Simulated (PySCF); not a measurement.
Gas-phase reaction: 2 AlH₂Cl ⇌ AlH₃ + AlHCl₂

Energies from PySCF, thermal terms from the rigid-rotor harmonic-oscillator model, ideal gas at 1 bar. † marks an energy on the PBE0/def2-TZVP geometry and frequencies; other levels use their own. 6-31G* has spherical d functions here. All species are closed-shell singlets. B3LYP is the form with VWN-RPA correlation. AlH₂Cl, AlH₃, AlHCl₂: computed as isolated molecules; such fragments, hydroxides, amides, oligomers or adducts are transient or little studied in the gas.

BLYP/def2-TZVP† gives ΔH°(298 K) = 8 kJ.

What do ωB97M-V/def2-TZVP†, r2SCAN/def2-TZVP†, B3LYP/6-31G* give?

ωB97M-V/def2-TZVP†: 6 kJ; r2SCAN/def2-TZVP†: 6 kJ; B3LYP/6-31G*: 8 kJ. For scale, ΔH°(298 K) is 8 kJ at this level, 6 kJ at ωB97M-V/def2-TZVP†, and runs from 5 to 25 kJ over the 20 levels computed.
